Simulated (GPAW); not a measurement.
**Collinear magnetic orders of Fe2O3 (Hematite) with GPAW**

Does Fe2O3 (Hematite) prefer parallel or opposed moments, or none?

Method: PBE with U = 4.5 eV on Fe d; plane waves with GPAW's PAW setups, scalar-relativistic, in GPAW 26.7.0.

### 1. Starting point

It takes space group R-3c (No. 167, trigonal). Conventional cell: a = 5.038 Å, b = 5.038 Å, c = 13.772 Å, α = 90.00°, β = 90.00°, γ = 120.00°. Nearest to Fe lie 6 O at 1.95 to 2.12 Å. Nearest to O lie 4 Fe at 1.95 to 2.12 Å. Farther neighbours and most contacts between anions are not listed.

Coordinates:

```cif
data_structure
_symmetry_space_group_name_H-M 'P 1'
_symmetry_Int_Tables_number 1
_cell_length_a 5.4346
_cell_length_b 5.4346
_cell_length_c 5.4346
_cell_angle_alpha 55.228
_cell_angle_beta 55.228
_cell_angle_gamma 55.228
_cell_volume 100.91
loop_
_atom_site_label
_atom_site_type_symbol
_atom_site_fract_x
_atom_site_fract_y
_atom_site_fract_z
_atom_site_occupancy
Fe1 Fe 0.35530 0.35530 0.35530 1
Fe2 Fe 0.14470 0.14470 0.14470 1
Fe3 Fe 0.64470 0.64470 0.64470 1
Fe4 Fe 0.85530 0.85530 0.85530 1
O5 O 0.55590 0.94410 0.25000 1
O6 O 0.25000 0.55590 0.94410 1
O7 O 0.94410 0.25000 0.55590 1
O8 O 0.44410 0.05590 0.75000 1
O9 O 0.75000 0.44410 0.05590 1
O10 O 0.05590 0.75000 0.44410 1
```

### 2. Run 1 (ferro ++++)

Parallel moments need no larger cell; this start tests for a ferromagnetic state only. A Hubbard U of customary size acts on the open shell; it was not fitted to this crystal.

The input, order1.py:

```python
import json
import numpy as np
from ase import Atoms
from ase.parallel import paropen, parprint
from gpaw import GPAW

atoms = Atoms(['Fe', 'Fe', 'Fe', 'Fe', 'O', 'O', 'O', 'O', 'O', 'O'],
    cell=[[2.519, 1.45434533, 4.59066667],
         [-2.519, 1.45434533, 4.59066667],
         [0.0, -2.90869066, 4.59066667]],
    scaled_positions=[[0.3553, 0.3553, 0.3553],
         [0.1447, 0.1447, 0.1447],
         [0.6447, 0.6447, 0.6447],
         [0.8553, 0.8553, 0.8553],
         [0.5559, 0.9441, 0.25],
         [0.25, 0.5559, 0.9441],
         [0.9441, 0.25, 0.5559],
         [0.4441, 0.0559, 0.75],
         [0.75, 0.4441, 0.0559],
         [0.0559, 0.75, 0.4441]],
    pbc=True,
    magmoms=[4.0, 4.0, 4.0, 4.0, 0.0, 0.0, 0.0, 0.0, 0.0, 0.0])
atoms.calc = GPAW(mode={'name': 'pw', 'ecut': 700},
    xc='PBE',
    kpts={'size': (6, 6, 6), 'gamma': True},
    occupations={'name': 'fermi-dirac', 'width': 0.05},
    convergence={'density': 1e-05, 'energy': 1e-05},
    maxiter=200,
    setups={'Fe': ':d,4.5'},
    symmetry={'tolerance': 1e-4},
    txt='order1.txt')
e = atoms.get_potential_energy(force_consistent=True)
res = {'free_energy': e, 'energy_sigma0': atoms.get_potential_energy(), 'fermi_energy': atoms.calc.get_fermi_level()}
res['moments'] = atoms.get_magnetic_moments().tolist()
res['total'] = atoms.get_magnetic_moment()
parprint('site moments (muB):', np.round(res['moments'], 3))
parprint(f"total moment: {res['total']:.3f} muB")
parprint(f'free energy: {e:.6f} eV')
atoms.calc.write('order1.gpw')
with paropen('results.json', 'w') as f:
    json.dump(res, f)
```

Run with:

```sh
$ OMP_NUM_THREADS=1 mpirun -n 4 gpaw python order1.py > order1.log
```

Numbers of over 12 decimals in the logs are rounded to 6 here.

What it wrote:

```text
site moments (muB): [4.276 4.276 4.276 4.276 0.268 0.268 0.268 0.268 0.268 0.268]
total moment: 20.000 muB
free energy: -74.705088 eV

--- order1.txt ---
Input parameters:
  mode=PW(ecut=700),
  convergence={'density': 1e-05, 'energy': 1e-05},
  kpts=MonkhorstPack(size=(6, 6, 6), gamma=True),
  maxiter=200,
  occupations=Occupations(name='fermi-dirac', width=0.05),
  setups={'Fe': ':d,4.5'},
  symmetry=Symmetry(tolerance=0.0001),
  xc=XC(name='PBE')

Diagonalizing LCAO Hamiltonian
Converting LCAO to pw mode

            Fe

          O Fe
                O
         O
               O
        O
            FeO

            Fe

Atoms  # Å, Bohr magnetons
|   | symbol |         x |         y |         z |    initial magnetic moments |
|---|--------|-----------|-----------|-----------|-----------------------------|
| 0 |     Fe |  0.000000 |  0.000000 |  4.893192 | ( 0.0000,  0.0000,  4.0000) |
| 1 |     Fe |  0.000000 |  0.000000 |  1.992808 | ( 0.0000,  0.0000,  4.0000) |
| 2 |     Fe | -0.000000 | -0.000000 |  8.878808 | ( 0.0000,  0.0000,  4.0000) |
| 3 |     Fe | -0.000000 | -0.000000 | 11.779192 | ( 0.0000,  0.0000,  4.0000) |
| 4 |      O | -0.977876 |  1.454345 |  8.033667 | ( 0.0000,  0.0000,  0.0000) |
| 5 |      O | -0.770562 | -1.574038 |  8.033667 | ( 0.0000,  0.0000,  0.0000) |
| 6 |      O |  1.748438 |  0.119693 |  8.033667 | ( 0.0000,  0.0000,  0.0000) |
| 7 |      O |  0.977876 | -1.454345 |  5.738333 | ( 0.0000,  0.0000,  0.0000) |
| 8 |      O |  0.770562 |  1.574038 |  5.738333 | ( 0.0000,  0.0000,  0.0000) |
| 9 |      O | -1.748438 | -0.119693 |  5.738333 | ( 0.0000,  0.0000,  0.0000) |

Unit cell  # Å
| periodic |         x |         y |        z |  lengths |    angles |
|----------|-----------|-----------|----------|----------|-----------|
|      yes |  2.519000 |  1.454345 | 4.590667 | 5.434584 | 55.228050 |
|      yes | -2.519000 |  1.454345 | 4.590667 | 5.434584 | 55.228050 |
|      yes |  0.000000 | -2.908691 | 4.590667 | 5.434584 | 55.228050 |

Number of symmetries: 6

BZ-sampling:
  Number of BZ points: 216
  Number of IBZ points: 40

  Monkhorst-Pack size: [6, 6, 6]
  Monkhorst-Pack shift: [0.083333, 0.083333, 0.083333]

K-points  # in reciprocal-cell coordinates
|     |                                coordinates |     weight |
|-----|--------------------------------------------|------------|
|   0 | (  0.00000000,   0.00000000,   0.00000000) | 0.00462963 |
|   1 | (  0.16666667,   0.00000000,  -0.16666667) | 0.02777778 |
|   2 | (  0.16666667,   0.00000000,   0.00000000) | 0.02777778 |
|   3 | (  0.16666667,   0.16666667,  -0.16666667) | 0.02777778 |
|   4 | (  0.16666667,   0.16666667,   0.00000000) | 0.02777778 |
|   5 | (  0.16666667,   0.16666667,   0.16666667) | 0.00925926 |
|   6 | (  0.33333333,  -0.16666667,  -0.33333333) | 0.02777778 |
|   7 | (  0.33333333,  -0.16666667,  -0.16666667) | 0.02777778 |
|   8 | (  0.33333333,  -0.16666667,   0.00000000) | 0.02777778 |
|   9 | (  0.33333333,  -0.16666667,   0.16666667) | 0.02777778 |
| ... |                                            |            |
|  39 | (  0.50000000,   0.50000000,   0.50000000) | 0.00462963 |

Plane wave coefficients: 4274
Cutoff: 700.0 eV

Spin-components: 2 (collinear spins)
Bands:           55
Projectors:      54
Spin-degeneracy: 1
Datatype:        complex128

Parallelization:
  kpt:    4
  domain: 1
  band:   1

Density:
  Valence electrons: 68.0
  Components: 2
  Grid points: [35 35 35]
  Charge: 0.0  # |e|

Potential:
  Grid points: [35 35 35]

species:
  Fe:
    name:    Iron
    Z:       26.0
    valence: 8
    core:    18
    charge:  0.0  # [|e|]
    Hubbard: {U: 4.5,  # eV
              l: 2,
              scale: True}
    compensation charges:
      type: gauss
      rc: 0.33  # [Å]
      lmax: 2
    cutoffs:
      filter: 2.06  # [Å]
      core: 2.67  # [Å]
    projectors
    | kind |    occ | energy [eV] | rcut [Å] |
    |------|--------|-------------|----------|
    |   4s |  2.000 |      -5.291 |    1.164 |
    |   4p |  0.000 |      -1.326 |    1.058 |
    |   3d |  6.000 |      -7.505 |    1.058 |
    |    s |        |      21.920 |    1.164 |
    |    p |        |      25.885 |    1.058 |
    |    d |        |      19.706 |    1.058 |

    Using partial waves for Fe as LCAO basis

  O:
    name:    Oxygen
    Z:       8.0
    valence: 6
    core:    2
    charge:  0.0  # [|e|]
    compensation charges:
      type: gauss
      rc: 0.21  # [Å]
      lmax: 2
    cutoffs:
      filter: 1.17  # [Å]
      core: 0.83  # [Å]
    projectors
    | kind |    occ | energy [eV] | rcut [Å] |
    |------|--------|-------------|----------|
    |   2s |  2.000 |     -23.961 |    0.688 |
    |   2p |  4.000 |      -9.029 |    0.598 |
    |    s |        |       3.251 |    0.688 |
    |    p |        |      18.182 |    0.598 |
    |    d |        |       0.000 |    0.619 |

    Using partial waves for O as LCAO basis

Reference energy: -150722.932207  # eV

eigensolver:
  PPCG
  Converge bands: occupied
  niter=2

density mixing:
  MSR1-Mixer
  Pratt-step length: 0.05
  Maximum mixing coefficient: 0.75
  Old densities: 10
  SVD Regularization: 0.005
  Good broyden scale: 1.0
  Trust region scale: 1.0
  Backstep threshold: 4.0
  History deletion threshold: 6.0
  Fourier metric: weight=20.0, sigma=0.015

occupation numbers:
  Fermi-Dirac:
    width: 0.0500  # eV

poisson solver:
  ecut: 5600.0  # eV

xc functional:
  name: PBE with 2 nearest neighbor stencil

convergence criteria:
- Maximum integral of absolute [dens]ity change: 1e-05 electrons / valence electron
- Maximum [total energy] change in last 3 cyles: 1e-05 eV / valence electron
- Maximum integral of absolute [eigenst]ate change: 4e-08 eV^2 / valence electron
maximum number of iterations: 200

SCF iterations
|iter     |      energy | eigst |  dens |  magmom |
|---------|-------------|-------|-------|---------|
|iter:   1|       0s |  -84.532731 | +0.14 |       | +16.0101|
|iter:   2|      25s |  -81.027350 | -1.16 | -0.63 | +16.2096|
|iter:   3|      51s |  -74.382428 | -0.14 | -0.67 | +18.2282|
|iter:   4|      77s |  -74.563220 | -1.57 | -1.13 | +18.9831|
|iter:   5|     103s |  -74.688908 | -2.05 | -1.37 | +19.8199|
|iter:   6|     128s |  -74.702312 | -3.07 | -1.93 | +20.0144|
|iter:   7|     153s |  -74.705042 | -3.54 | -2.39 | +20.0015|
|iter:   8|     178s |  -74.705085 | -4.84 | -3.18 | +20.0012|
|iter:   9|     202s |  -74.705090c| -5.62 | -3.64 | +20.0006|
|iter:  10|     226s |  -74.705088c| -6.25 | -3.81 | +20.0000|
|iter:  11|     252s |  -74.705088c| -7.09 | -4.38 | +19.9999|
|iter:  12|     268s |  -74.705088c| -7.57c| -5.09c| +20.0000|

Converged in 12 steps
Energy contributions relative to reference atoms: (reference = -150722.932207)

Energy contributions:
  Kinetic:         118.574608
  Coulomb:        -103.665381
  Zero:              1.466052
  External:          0.000000
  Xc:              -91.080368
  Entropy:          -0.000000
  Spinorbit:         0.000000
  ----------------------------
  Free energy:     -74.705088
  Extrapolated:    -74.705088

dipole moment: (0.000000, 0.000000, -0.000262)  # |e|*Ang

Total magnetic moment: (0.000000, 0.000000, 19.999972)

Local magnetic moments
|        x |        y |        z |
|----------|----------|----------|
| 0.000000 | 0.000000 | 4.276337 |  # Fe   0
| 0.000000 | 0.000000 | 4.276331 |  # Fe   1
| 0.000000 | 0.000000 | 4.276337 |  # Fe   2
| 0.000000 | 0.000000 | 4.276331 |  # Fe   3
| 0.000000 | 0.000000 | 0.268010 |  # O    4
| 0.000000 | 0.000000 | 0.268010 |  # O    5
| 0.000000 | 0.000000 | 0.268010 |  # O    6
| 0.000000 | 0.000000 | 0.268010 |  # O    7
| 0.000000 | 0.000000 | 0.268010 |  # O    8
| 0.000000 | 0.000000 | 0.268010 |  # O    9

Fermi level: 7.274
Eigenvalues  # (at kpt = [0.000, 0.000, 0.000])
| band index |      eig [eV] | occ [0-1] |      eig [eV] | occ [0-1] |
|------------|---------------|-----------|---------------|-----------|
|          0 |       -12.638 |     1.000 |       -12.016 |     1.000 |
|        ... |               |           |               |           |
|         26 |         1.384 |     1.000 |         8.396 |     0.000 |
|         27 |         1.501 |     1.000 |         8.732 |     0.000 |
|         28 |         1.974 |     1.000 |         8.735 |     0.000 |
|         29 |         1.974 |     1.000 |         8.890 |     0.000 |
|         30 |         2.583 |     1.000 |         8.891 |     0.000 |
|         31 |         3.135 |     1.000 |         8.980 |     0.000 |
|         32 |         3.234 |     1.000 |         9.477 |     0.000 |
|         33 |         3.633 |     1.000 |         9.478 |     0.000 |
|         34 |         3.633 |     1.000 |         9.546 |     0.000 |
|         35 |         5.454 |     1.000 |         9.691 |     0.000 |
|         36 |         5.454 |     1.000 |         9.788 |     0.000 |
|         37 |         5.522 |     1.000 |         9.790 |     0.000 |
|         38 |         5.625 |     1.000 |         9.894 |     0.000 |
|         39 |         5.625 |     1.000 |         9.897 |     0.000 |
|         40 |         6.015 |     1.000 |        10.623 |     0.000 |
|         41 |         6.015 |     1.000 |        10.624 |     0.000 |
|        ... |               |           |               |           |
|         54 |        19.328 |     0.000 |        20.645 |     0.000 |

Gap: 1.437 eV
Transition (v -> c):
  (s=0, k=0, n=43, [0.00, 0.00, 0.00]) -> (s=1, k=10, n=24, [0.33, 0.00, -0.33])
Direct/indirect transitions are different
Direct gap: 1.686 eV
Transition at: (s=0->1, k=10, n=43, [0.33, 0.00, -0.33])
```

The job ended after 5.5 min (4 MPI ranks of AMD EPYC (Zen 3), shared host; peak memory 1.5 GiB).

Spin moment in the augmentation sphere by atom:

```csv
atom,spin moment in the augmentation sphere (μB)
Fe1,4.28
Fe2,4.28
Fe3,4.28
Fe4,4.28
O5,0.27
O6,0.27
O7,0.27
O8,0.27
O9,0.27
O10,0.27
```

Numbers from this step:

```
magnetization : 20.00 μB
final state   : ferromagnetic
```

After 12 cycles the largest moment stands at 4.28 μB.

### 3. Run 2 (antiferro ++--)

Reversing part of the moments tests the sign of the couplings between them.

order2.py is the script of step 2 with these lines changed:

```diff
@@ -21,3 +21,3 @@
     pbc=True,
-    magmoms=[4.0, 4.0, 4.0, 4.0, 0.0, 0.0, 0.0, 0.0, 0.0, 0.0])
+    magmoms=[4.0, 4.0, -4.0, -4.0, 0.0, 0.0, 0.0, 0.0, 0.0, 0.0])
 atoms.calc = GPAW(mode={'name': 'pw', 'ecut': 700},
@@ -30,3 +30,3 @@
     symmetry={'tolerance': 1e-4},
-    txt='order1.txt')
+    txt='order2.txt')
 e = atoms.get_potential_energy(force_consistent=True)
@@ -38,3 +38,3 @@
 parprint(f'free energy: {e:.6f} eV')
-atoms.calc.write('order1.gpw')
+atoms.calc.write('order2.gpw')
 with paropen('results.json', 'w') as f:
```

Run with:

```sh
$ OMP_NUM_THREADS=1 mpirun -n 4 gpaw python order2.py > order2.log
```

What it wrote:

```text
site moments (muB): [ 4.198  4.198 -4.198 -4.198 -0.051 -0.051 -0.051  0.051  0.051  0.051]
total moment: -0.000 muB
free energy: -75.356630 eV

--- order2.txt ---
Input parameters:
  mode=PW(ecut=700),
  convergence={'density': 1e-05, 'energy': 1e-05},
  kpts=MonkhorstPack(size=(6, 6, 6), gamma=True),
  maxiter=200,
  occupations=Occupations(name='fermi-dirac', width=0.05),
  setups={'Fe': ':d,4.5'},
  symmetry=Symmetry(tolerance=0.0001),
  xc=XC(name='PBE')

Diagonalizing LCAO Hamiltonian
Converting LCAO to pw mode

            Fe

          O Fe
                O
         O
               O
        O
            FeO

            Fe

Atoms  # Å, Bohr magnetons
|   | symbol |         x |         y |         z |    initial magnetic moments |
|---|--------|-----------|-----------|-----------|-----------------------------|
| 0 |     Fe |  0.000000 |  0.000000 |  4.893192 | ( 0.0000,  0.0000,  4.0000) |
| 1 |     Fe |  0.000000 |  0.000000 |  1.992808 | ( 0.0000,  0.0000,  4.0000) |
| 2 |     Fe | -0.000000 | -0.000000 |  8.878808 | ( 0.0000,  0.0000, -4.0000) |
| 3 |     Fe | -0.000000 | -0.000000 | 11.779192 | ( 0.0000,  0.0000, -4.0000) |
| 4 |      O | -0.977876 |  1.454345 |  8.033667 | ( 0.0000,  0.0000,  0.0000) |
| 5 |      O | -0.770562 | -1.574038 |  8.033667 | ( 0.0000,  0.0000,  0.0000) |
| 6 |      O |  1.748438 |  0.119693 |  8.033667 | ( 0.0000,  0.0000,  0.0000) |
| 7 |      O |  0.977876 | -1.454345 |  5.738333 | ( 0.0000,  0.0000,  0.0000) |
| 8 |      O |  0.770562 |  1.574038 |  5.738333 | ( 0.0000,  0.0000,  0.0000) |
| 9 |      O | -1.748438 | -0.119693 |  5.738333 | ( 0.0000,  0.0000,  0.0000) |

Unit cell  # Å
| periodic |         x |         y |        z |  lengths |    angles |
|----------|-----------|-----------|----------|----------|-----------|
|      yes |  2.519000 |  1.454345 | 4.590667 | 5.434584 | 55.228050 |
|      yes | -2.519000 |  1.454345 | 4.590667 | 5.434584 | 55.228050 |
|      yes |  0.000000 | -2.908691 | 4.590667 | 5.434584 | 55.228050 |

Number of symmetries: 3

BZ-sampling:
  Number of BZ points: 216
  Number of IBZ points: 40

  Monkhorst-Pack size: [6, 6, 6]
  Monkhorst-Pack shift: [0.083333, 0.083333, 0.083333]

Plane wave coefficients: 4274
Cutoff: 700.0 eV

Spin-components: 2 (collinear spins)
Bands:           45
Projectors:      54
Spin-degeneracy: 1
Datatype:        complex128

Parallelization:
  kpt:    4
  domain: 1
  band:   1

Density:
  Valence electrons: 68.0
  Components: 2
  Grid points: [35 35 35]
  Charge: 0.0  # |e|

Potential:
  Grid points: [35 35 35]

[... setups left out ...]
Reference energy: -150722.932207  # eV

eigensolver:
  PPCG
  Converge bands: occupied
  niter=2

density mixing:
  MSR1-Mixer
  Pratt-step length: 0.05
  Maximum mixing coefficient: 0.75
  Old densities: 10
  SVD Regularization: 0.005
  Good broyden scale: 1.0
  Trust region scale: 1.0
  Backstep threshold: 4.0
  History deletion threshold: 6.0
  Fourier metric: weight=20.0, sigma=0.015

occupation numbers:
  Fermi-Dirac:
    width: 0.0500  # eV

poisson solver:
  ecut: 5600.0  # eV

xc functional:
  name: PBE with 2 nearest neighbor stencil

convergence criteria:
- Maximum integral of absolute [dens]ity change: 1e-05 electrons / valence electron
- Maximum [total energy] change in last 3 cyles: 1e-05 eV / valence electron
- Maximum integral of absolute [eigenst]ate change: 4e-08 eV^2 / valence electron
maximum number of iterations: 200

SCF iterations
|iter     |      energy | eigst |  dens |  magmom |
|---------|-------------|-------|-------|---------|
|iter:   1|       0s |  -84.899097 | +0.13 |       |  +0.0000|
|iter:   2|      19s |  -81.466334 | -1.06 | -0.64 |  +0.0000|
|iter:   3|      38s |  -75.151503 | +0.01 | -0.69 |  +0.0000|
|iter:   4|      56s |  -75.247297 | -1.39 | -1.18 |  +0.0000|
|iter:   5|      75s |  -75.330666 | -1.88 | -1.37 |  +0.0000|
|iter:   6|      96s |  -75.354649 | -2.89 | -1.92 |  +0.0000|
|iter:   7|     116s |  -75.356328 | -3.78 | -2.64 |  -0.0000|
|iter:   8|     138s |  -75.356594 | -4.56 | -3.09 |  -0.0000|
|iter:   9|     157s |  -75.356621c| -5.25 | -3.68 |  +0.0000|
|iter:  10|     177s |  -75.356629c| -5.82 | -3.83 |  +0.0000|
|iter:  11|     198s |  -75.356630c| -6.45 | -4.22 |  +0.0000|
|iter:  12|     218s |  -75.356630c| -7.13 | -5.06c|  -0.0000|
|iter:  13|     235s |  -75.356630c| -7.60c| -5.48c|  -0.0000|

Converged in 13 steps
Energy contributions relative to reference atoms: (reference = -150722.932207)

Energy contributions:
  Kinetic:         113.936247
  Coulomb:        -101.497215
  Zero:              1.471083
  External:          0.000000
  Xc:              -89.266744
  Entropy:          -0.000000
  Spinorbit:         0.000000
  ----------------------------
  Free energy:     -75.356630
  Extrapolated:    -75.356630

dipole moment: (0.000000, 0.000000, -0.000262)  # |e|*Ang

Total magnetic moment: (0.000000, 0.000000, -0.000000)

Local magnetic moments
|        x |        y |         z |
|----------|----------|-----------|
| 0.000000 | 0.000000 |  4.198244 |  # Fe   0
| 0.000000 | 0.000000 |  4.198232 |  # Fe   1
| 0.000000 | 0.000000 | -4.198244 |  # Fe   2
| 0.000000 | 0.000000 | -4.198232 |  # Fe   3
| 0.000000 | 0.000000 | -0.050773 |  # O    4
| 0.000000 | 0.000000 | -0.050773 |  # O    5
| 0.000000 | 0.000000 | -0.050773 |  # O    6
| 0.000000 | 0.000000 |  0.050773 |  # O    7
| 0.000000 | 0.000000 |  0.050773 |  # O    8
| 0.000000 | 0.000000 |  0.050773 |  # O    9

Fermi level: 7.378
Eigenvalues  # (at kpt = [0.000, 0.000, 0.000])
| band index |      eig [eV] | occ [0-1] |      eig [eV] | occ [0-1] |
|------------|---------------|-----------|---------------|-----------|
|          0 |       -12.403 |     1.000 |       -12.403 |     1.000 |
|        ... |               |           |               |           |
|         26 |         3.836 |     1.000 |         3.836 |     1.000 |
|         27 |         4.417 |     1.000 |         4.417 |     1.000 |
|         28 |         4.417 |     1.000 |         4.417 |     1.000 |
|         29 |         5.494 |     1.000 |         5.494 |     1.000 |
|         30 |         5.744 |     1.000 |         5.744 |     1.000 |
|         31 |         5.744 |     1.000 |         5.744 |     1.000 |
|         32 |         5.957 |     1.000 |         5.957 |     1.000 |
|         33 |         5.957 |     1.000 |         5.957 |     1.000 |
|         34 |         8.620 |     0.000 |         8.620 |     0.000 |
|         35 |         9.037 |     0.000 |         9.037 |     0.000 |
|         36 |         9.038 |     0.000 |         9.038 |     0.000 |
|         37 |         9.289 |     0.000 |         9.289 |     0.000 |
|         38 |         9.292 |     0.000 |         9.292 |     0.000 |
|         39 |         9.564 |     0.000 |         9.564 |     0.000 |
|         40 |         9.947 |     0.000 |         9.947 |     0.000 |
|         41 |         9.949 |     0.000 |         9.949 |     0.000 |
|        ... |               |           |               |           |
|         44 |        11.271 |     0.000 |        11.271 |     0.000 |

Gap: 2.253 eV
Transition (v -> c):
  (s=0, k=22, n=33, [0.33, 0.33, 0.33]) -> (s=0, k=36, n=34, [0.50, 0.50, 0.00])
Direct/indirect transitions are different
Direct gap: 2.362 eV
Transition at: (s=0, k=5, n=33, [0.17, 0.17, 0.17])
```

The job ended after 4.7 min (4 MPI ranks; peak memory 1.5 GiB; 17 min of CPU time).

Spin moment in the augmentation sphere by atom:

```csv
atom,spin moment in the augmentation sphere (μB)
Fe1,4.20
Fe2,4.20
Fe3,-4.20
Fe4,-4.20
O5,-0.05
O6,-0.05
O7,-0.05
O8,0.05
O9,0.05
O10,0.05
```

Read from the output:

| Quantity | Value |
| --- | --- |
| magnetization | 0 μB |
| final state | antiferromagnetic |

It lies 163 meV a seeded atom under the first start, and its largest moment is 4.20 μB against 4.28 μB.

(Part 1 of 2 ends here.)

[Logs and program files are shortened in this print: banners, set-up blocks, solver, clock and traceback lines can be left out without a mark of their own.]

[Logs are printed without paths, hosts, clocks, repeated set-up lines and the standing remarks that a program may print on its own settings, such as how far it seeks lower states.]

[Hosts, paths, dates, database ids (printed as entryN), source tags and the programs' standing remarks are cut or masked in the printed files.]

[Where a cell is said to come from a database of computed structures, the database is the Materials Project.]
